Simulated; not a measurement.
One thermal frame of Al (fcc), cell Al108, started from the crystal [in the run: it stayed crystalline; mean temperature 300 K (target 300 K); density 2.66 g/cm³], 300 K, computed (plane waves, PAW) at several levels on the same positions and k-sampling (one point, (1/4, 1/4, 1/4)); no spin polarisation or spin-orbit coupling.

The frame comes from MD with PBE. The base level is PBE (cutoff 420 eV), whose static pressure on this k-sampling is -0.3 GPa. On the run's last frame a denser k-mesh moved the forces by 0.034 eV/Å rms, the static pressure by 0.14 GPa and the free energy by -4 meV/atom, which is about how far such values are converged. That check is the base level's. Differences between levels on one k-sampling err less than the absolute values. Cutoffs of the other levels: 500 eV for r2SCAN, the files' default (420 eV for most) otherwise. Volume per atom 16.84 Å³.

```json
[
 {"level": "PBE", "static pressure less the base's (GPa)": "0", "rms force change from the base (eV/Å)": "0", "cost": "(base)"},
 {"level": "r2SCAN", "static pressure less the base's (GPa)": "-2.9", "rms force change from the base (eV/Å)": "0.02", "cost": "(not compared)"}
]
```

The program is a quantum-chemistry and plane-wave code.
